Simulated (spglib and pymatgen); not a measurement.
**NaEuS$_{2}$ in R-3m**

```cif
data_Eu3Na3S6
_chemical_formula_sum 'Na3 Eu3 S6'
_space_group_name_H-M_alt 'R-3m :H'
_space_group_IT_number 166
_space_group_name_Hall '-R 3 2"'
_cell_length_a 4.11622
_cell_length_b 4.11622
_cell_length_c 19.52717
_cell_angle_alpha 90.000
_cell_angle_beta 90.000
_cell_angle_gamma 120.000
loop_
_atom_site_label
_atom_site_type_symbol
_atom_site_symmetry_multiplicity
_atom_site_Wyckoff_symbol
_atom_site_fract_x
_atom_site_fract_y
_atom_site_fract_z
_atom_site_occupancy
Na1 Na 3 b 0.00000 0.00000 0.50000 1
Eu1 Eu 3 a 0.00000 0.00000 0.00000 1
S1 S 6 c 0.00000 0.00000 0.25552 1
```

Q: What layers does a cut along (001) meet, and what is the surface unit cell?

A: Surface mesh 4.116 Å × 4.116 Å, angle 120.0°, area 14.67 Å². The stacking repeats (up to a lateral shift) every 6.509 Å. Layers (atoms within 0.1 Å grouped), per mesh:

```csv
layer,height (Å),atoms,gap to next (Å)
1,0.00,S,1.52
2,1.52,Eu,1.52
3,3.04,S,1.74
4,4.77,Na,1.74
```

Structure: Materials Project mp-1007910, relaxed with DFT. Analysis: spglib and pymatgen, 0.01 Å.
